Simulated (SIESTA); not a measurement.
A self-consistent single point of HfC (P1, 2 atoms in the cell) with SIESTA.

Level of theory: SIESTA 5.4.2 with GGA PBE, numerical atomic orbitals DZP, PseudoDojo PBE standard norm-conserving potentials (rewritten from UPF to PSML).

The change in words: atoms moved at random. Reference geometry:
```yaml
crystal:
  lattice:
    - [0.00000, 2.30602, 2.30602]
    - [2.30602, 0.00000, 2.30602]
    - [2.30602, 2.30602, 0.00000]
  atoms:
    - { symbol: Hf, position: [0.00000, 0.00000, 0.00000] }
    - { symbol: C, position: [0.50000, 0.50000, 0.50000] }
```

Reference input (self-consistent single point, DFT, GGA PBE, numerical atomic orbitals DZP, PseudoDojo PBE standard norm-conserving potentials (rewritten from UPF to PSML)): XC.functional = GGA; XC.authors = PBE; potentials = PseudoDojo PBE standard; PAO.BasisSize = DZP; PAO.EnergyShift = 0.005 Ry; MeshCutoff = 300 Ry; kgrid.MonkhorstPack = 10 10 10; OccupationFunction = FD; ElectronicTemperature = 580.23 K; MaxSCFIterations = 150; SCF.Mixer.Method = Broyden; SCF.Mixer.Weight = 0.1. This run's input differs from it in these lines:

```diff
@@ -18,4 +18,4 @@
 %block AtomicCoordinatesAndAtomicSpecies
-     0.000000000    0.000000000    0.000000000  1
-     2.306018000    2.306018000    2.306018000  2
+     0.008744420    0.014359574   -0.014917630  1
+     2.297273580    2.291658426    2.320935630  2
 %endblock AtomicCoordinatesAndAtomicSpecies
```

Output (repeated stretches shortened):

```
        iscf     Eharris(eV)        E_KS(eV)     FreeEng(eV)     dDmax    Ef(eV) dHmax(eV)
   scf:    1    -1674.431827    -1694.814078    -1694.815016  1.660016 -6.777178  8.959834
   scf:    2    -1700.205049    -1697.701993    -1697.703372  0.166375 -6.281599  5.984939
   scf:    3    -1700.895109    -1700.201498    -1700.204307  0.327180 -5.409579  0.827441
   scf:    4    -1700.216000    -1700.210292    -1700.213027  0.038288 -5.485758  0.669584
   scf:    5    -1700.223404    -1700.217960    -1700.220669  0.064894 -5.556383  0.015780
   [... 4 lines left out ...]
   scf:   10    -1700.217977    -1700.217976    -1700.220685  0.000580 -5.557389  0.001688
   scf:   11    -1700.217977    -1700.217976    -1700.220685  0.000474 -5.557905  0.001108
   scf:   12    -1700.217977    -1700.217976    -1700.220685  0.000199 -5.558014  0.000626
   scf:   13    -1700.217977    -1700.217977    -1700.220685  0.000085 -5.558084  0.000501
SCF Convergence by DM+H criterion
max |DM_out - DM_in|         :     0.0000846247
max |H_out - H_in|      (eV) :     0.0005005457
SCF cycle converged after 13 iterations

Using DM_out to compute the final energy and forces

siesta: E_KS(eV) =            -1700.2180

siesta: E_KS - E_eggbox =     -1700.2180

siesta: Atomic forces (eV/Ang):
     1   -0.159128   -0.263772    0.275181
     2    0.164788    0.267305   -0.277664
   Tot    0.005659    0.003534   -0.002484
   Max    0.277664
   Res    0.240252    sqrt( Sum f_i^2 / 3N )
   Max    0.277664    constrained

Stress tensor Voigt[x,y,z,yz,xz,xy] (kbar):      -86.45      -88.16      -88.40       -1.65       -0.98        0.75
(Free)E + p*V (eV/cell)    -1698.8787
Target enthalpy (eV/cell)    -1700.2207

siesta: Program's energy decomposition (eV):
siesta: FreeEng =     -1700.220685

   [... lines left out ...]
siesta:    -0.053956    0.000469   -0.000613
siesta:     0.000469   -0.055024   -0.001032
siesta:    -0.000613   -0.001032   -0.055175

siesta: Cell volume =         24.525512 Ang**3

siesta: Pressure (static):
siesta:                Solid            Molecule  Units
siesta:           0.00059596          0.00054716  Ry/Bohr**3
siesta:           0.05471825          0.05023756  eV/Ang**3
siesta:          87.66830901         80.48945191  kBar
```

The run converged in 13 iterations. Against the reference run the free energy goes up by 4.7 meV/atom, the pressure goes from 8.59 to 8.77 GPa and the largest force goes from 0.000 to 0.419 eV/Å.

The starting cell comes from a database of computed structures (which also holds hypothetical and non-ambient phases and stackings), without a prior relaxation at this level. Its lattice was rescaled by a random factor within 2.5 % of one. For this run, on top of that: atoms moved at random. Values carry the incompleteness of an atom-centred basis. With a pressure of about 9 GPa the cell is away from its equilibrium volume at this level.

Cost on one core of a shared machine: roughly 2 min.
